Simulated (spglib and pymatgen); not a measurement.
# TaF$_{5}$ in C2/m

```cif
data_F40Ta8
_chemical_formula_sum 'Ta8 F40'
_space_group_name_H-M_alt 'C2/m'
_space_group_IT_number 12
_space_group_name_Hall '-C 2y'
_cell_length_a 9.46808
_cell_length_b 14.30200
_cell_length_c 4.92583
_cell_angle_alpha 90.000
_cell_angle_beta 98.529
_cell_angle_gamma 90.000
loop_
_atom_site_label
_atom_site_type_symbol
_atom_site_symmetry_multiplicity
_atom_site_Wyckoff_symbol
_atom_site_fract_x
_atom_site_fract_y
_atom_site_fract_z
_atom_site_occupancy
Ta1 Ta 4 h 0.50000 0.29568 0.50000 1
Ta2 Ta 4 i 0.26104 0.00000 0.24306 1
F1 F 8 j 0.37059 0.09717 0.14545 1
F2 F 4 i 0.34671 0.00000 0.61322 1
F3 F 8 j 0.12252 0.09592 0.38002 1
F4 F 4 i 0.37239 0.50000 0.07760 1
F5 F 8 j 0.12115 0.28970 0.37452 1
F6 F 8 j 0.38732 0.31325 0.15754 1
```

### Question
How many optical modes are there at Γ, of which symmetry, and which show in IR and Raman spectra?

### Answer
Point group 2/m, 24 atoms in the primitive cell, 72 modes. Γ = 19Ag + 17Bg + 16Au + 20Bu. Acoustic: Au + 2Bu. IR active: 15Au + 18Bu. Raman active: 19Ag + 17Bg. Silent: none. (Labels as in phonopy's character tables, standard setting.)

Coordinates from mp-561197 of the Materials Project (computed, not measured). Worked out with spglib and pymatgen to 0.01 Å.
